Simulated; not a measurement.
## Scanning the volume in random zinc-blende alloy of HgTe and ZnTe

How does the cell respond to the volume?

Calculated with an electronic-structure code; Kohn-Sham DFT, PBE, PAW set soft_1 (large core), plane waves.

## 1. Set-up

The cell holds 64 atoms: 28 Zn, 32 Te and 4 Hg. Cell: a = 12.295 Å, b = 12.295 Å, c = 12.295 Å, α = 90.0°, β = 90.0°, γ = 90.0°. Zinc-blende HgTe, 2 x 2 x 2 conventional cells, 28 of 32 Hg sites given to Zn at random (x = 0.875), lattice by Vegard's rule (a = 6.148 A); displaced by a Gaussian of 0.02 A.

## 2. Script and output

The script builds the cell with ASE, from fixed seeds where it draws at random, so the run can be repeated from this text alone. The cell is 12.2 Å or more across in its periodic directions, and the Γ point alone is taken as a first sampling. A smearing of 0.025 eV is typed, for levels that come near the Fermi level; it changes nothing where a wide gap is open. The PAW files are read from a folder beside the script (unnamed code's set soft_1), and the density starts from superposed atoms. Large-core PAW files are asked for; elements that have one carry fewer electrons, which cuts the cost. The atoms are relaxed first, so that the scan starts at or near a minimum at this cell. No cutoff is typed, so the potentials' recommended one is used (420 eV). The cell is scaled with the atoms at fixed fractional positions, and a Birch–Murnaghan curve is fitted.

Contents of sweep.py:

```python
import time
import warnings
import numpy as np
from ase.build import bulk
from ase.eos import EquationOfState
from ase.units import GPa
import dft as az

warnings.simplefilter("ignore", az.DeckWarning)
u = bulk('HgTe', 'zincblende', a=6.1476, cubic=True)
atoms = u.repeat([2, 2, 2])
rng = np.random.default_rng(33)
sites = rng.permutation([a.index for a in atoms if a.symbol == 'Hg'])
new = ['Zn'] * 28
for k, e in zip(sites, new): atoms[k].symbol = e
atoms.rattle(0.02, seed=33)
atoms.wrap()
print(f"{len(atoms)} atoms ({atoms.get_chemical_formula()}), volume {atoms.get_volume():.1f} A^3")

def setup(atoms):
    return (
        az.Crystal.from_ase(atoms)
        .calculation()
        .functional("pbe")
        .pseudopotentials("paw", paw={"folder": "./paw"}, xc_functional="pbe", core="large")
        .kpoints(1, 1, 1)
        .occupations("fermi_dirac", width=0.025)
    )

def gap_of(report):
    e = np.concatenate(report["eigenvalues_ev"]); f = np.concatenate(report["occupations"])
    f = f / f.max()  # a half-filled level counts on both sides, so the gap is then zero
    return e[f > 0.3].max(), e[f < 0.7].min()

def relaxed(atoms):
    steps = []
    calc = setup(atoms).relax(force_tolerance=0.03, max_steps=100).forces()
    keep = lambda event: steps.append(event["data"]) if event["event"] == "relax_step" and event["data"].get("accepted", True) else None
    try:
        az.Session.from_yaml(calc.to_yaml()).plan(threads=4).execute(on_event=keep)
    except az.NonConvergedError as error:
        print("relaxation stopped at the step limit:", str(error).split(". ")[0])
    final = atoms.copy()
    final.set_cell(steps[-1].get("cell_ang", atoms.cell))
    final.positions = steps[-1]["positions_ang"]
    print(f"{len(steps)} steps, energy change {steps[-1]['lagrangian_ev'] - steps[0]['lagrangian_ev']:+.3f} eV, largest force component {steps[-1]['allowed_force_max_ev_ang']:.3f} eV/A", flush=True)
    return final

start = time.time()
start_cell = relaxed(atoms)
start_cell.set_constraint()
print(f"relaxed first, in {time.time() - start:.0f} s")

rows = []
for x in [0.96, 0.99, 1.02, 1.05, 1.08, 1.11, 1.14]:
    a = start_cell.copy()
    a.set_cell(a.cell[:] * x ** (1 / 3), scale_atoms=True)
    try:
        r = setup(a).forces().stress().band_table().run(threads=4).report
    except az.DftError as error:
        print(x, 'failed:', str(error)[:110])
        continue
    print(x, f"F = {r['free_energy_ev']:.4f} eV after {r['n_iterations']} iterations", flush=True)
    homo, lumo = gap_of(r)
    rows.append((x, r['free_energy_ev'], np.sqrt(np.mean(np.square(r['forces_ev_ang']))), max(lumo - homo, 0), np.trace(r['stress_gpa']) / 3))
low = min(e for _, e, *_ in rows)
print("      V/V0  E - Emin (meV/atom)  rms force (eV/A)  gap (eV)  P (GPa)")
for x, e, f, gap, p in rows:
    print(f"{x:10.3f} {1000 * (e - low) / len(atoms):20.2f} {f:17.3f} {gap:9.3f} {p:8.2f}")
eos = EquationOfState([x * atoms.get_volume() for x, *_ in rows], [e for _, e, *_ in rows], "birchmurnaghan")
v0, e0, b0 = eos.fit()
print(f"fit with the ions carried along unrelaxed: V0 = {v0 / len(atoms):.3f} A^3/atom ({v0 / atoms.get_volume():.3f} of the start), B0 = {b0 / GPa:.1f} GPa")
```

Run with:

```bash
$ python sweep.py
```

What it wrote:

```text
64 atoms (Hg4Te32Zn28), volume 1858.7 A^3
4 steps, energy change -1.738 eV, largest force component 0.025 eV/A
relaxed first, in 48 s
0.96 F = -295242.0714 eV after 11 iterations
0.99 F = -295243.3796 eV after 11 iterations
1.02 F = -295244.1034 eV after 11 iterations
1.05 F = -295244.3316 eV after 11 iterations
1.08 F = -295244.1388 eV after 11 iterations
1.11 F = -295243.5923 eV after 11 iterations
1.14 F = -295242.7416 eV after 11 iterations
      V/V0  E - Emin (meV/atom)  rms force (eV/A)  gap (eV)  P (GPa)
     0.960                35.32             0.011     1.125     4.69
     0.990                14.88             0.008     0.988     2.87
     1.020                 3.57             0.011     0.859     1.33
     1.050                 0.00             0.016     0.736     0.02
     1.080                 3.01             0.020     0.620    -1.09
     1.110                11.55             0.024     0.511    -2.03
     1.140                24.84             0.027     0.408    -2.83
fit with the ions carried along unrelaxed: V0 = 30.508 A^3/atom (1.050 of the start), B0 = 42.0 GPa
```

Elapsed: 3.3 min, on 4 threads of Arm Neoverse V2, shared host; peak memory 2.6 GiB.

## 3. Results

```json
{
 "lowest point of the scan": "1.05 times the starting volume",
 "energy range": "35.3 meV/atom",
 "gap along the scan": "0.408 to 1.12 eV",
 "fitted volume": "30.508 Å³/atom",
 "fitted bulk modulus, ions unrelaxed": "42.0 GPa"
}
```

The lowest of the points computed is at 1.05 times the starting volume; the scan spans 35.3 meV/atom. With the ions carried along unrelaxed the modulus tends to lie above the relaxed one. The gap goes from 1.12 eV at 0.96 to 0.408 eV at 1.14, so expansion at fixed fractional positions narrows it. Unless the band edges fold onto the sampled k-points, the gap at this level is narrower than the printed one, by up to an eV in wide bands, and a small gap may close. Local and semilocal functionals put gaps too low. Spin–orbit coupling is left out, and it can shift gaps where Hg and Te states form a band edge. Notices that the program raised in these runs, those on memory apart (the script silences some of them): datasets by core.

[Logs are printed without paths, hosts, clocks, repeated set-up lines and the standing remarks that a program may print on its own settings, such as how far it seeks lower states.]

[Hosts, paths, dates, database ids (printed as entryN), source tags and the programs' standing remarks are cut or masked in the printed files.]

[Scripts of this kind were picked in part by their result: those with far moves, changed bonds, near-zero gaps or large misses at database cells are mostly left out.]
